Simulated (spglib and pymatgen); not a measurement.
**Ta$_{2}$Mn$_{4}$O$_{9}$ in P-3c1**

Space group P-3c1 (No. 165); a = b = 5.2941 Å, c = 14.3446 Å, α = β = 90.00°, γ = 120.00°

| atom | site | symmetry | x | y | z |
|---|---|---|---|---|---|
| Ta | 4c | 3.. | 0.0000 | 0.0000 | 0.1430 |
| Mn | 4d | 3.. | 0.3333 | 0.6667 | 0.0174 |
| Mn | 4d | 3.. | 0.6667 | 0.3333 | 0.1962 |
| O | 6f | .2. | 0.2790 | 0.2790 | 0.7500 |
| O | 12g | 1 | 0.3377 | 0.3112 | 0.0856 |

**Question.** List all atoms of the conventional cell.

**Answer.** 30 atoms, in fractional coordinates:

```tsv
atom	x	y	z
Ta	0.0000	0.0000	0.1430
Ta	0.0000	0.0000	0.3570
Ta	0.0000	0.0000	0.6430
Ta	0.0000	0.0000	0.8570
Mn	0.3333	0.6667	0.0174
Mn	0.3333	0.6667	0.5174
Mn	0.6667	0.3333	0.4826
Mn	0.6667	0.3333	0.9826
Mn	0.3333	0.6667	0.3038
Mn	0.3333	0.6667	0.8038
Mn	0.6667	0.3333	0.1962
Mn	0.6667	0.3333	0.6962
O	0.0000	0.2790	0.2500
O	0.0000	0.7210	0.7500
O	0.2790	0.0000	0.2500
O	0.2790	0.2790	0.7500
O	0.7210	0.0000	0.7500
O	0.7210	0.7210	0.2500
O	0.0265	0.3377	0.9144
O	0.0265	0.6888	0.4144
O	0.3112	0.3377	0.4144
O	0.3112	0.9735	0.9144
O	0.3377	0.0265	0.5856
O	0.3377	0.3112	0.0856
O	0.6623	0.6888	0.9144
O	0.6623	0.9735	0.4144
O	0.6888	0.0265	0.0856
O	0.6888	0.6623	0.5856
O	0.9735	0.3112	0.5856
O	0.9735	0.6623	0.0856
```

Coordinates from mp-17993 of the Materials Project (computed, not measured). By spglib and pymatgen, symprec 0.01 Å.
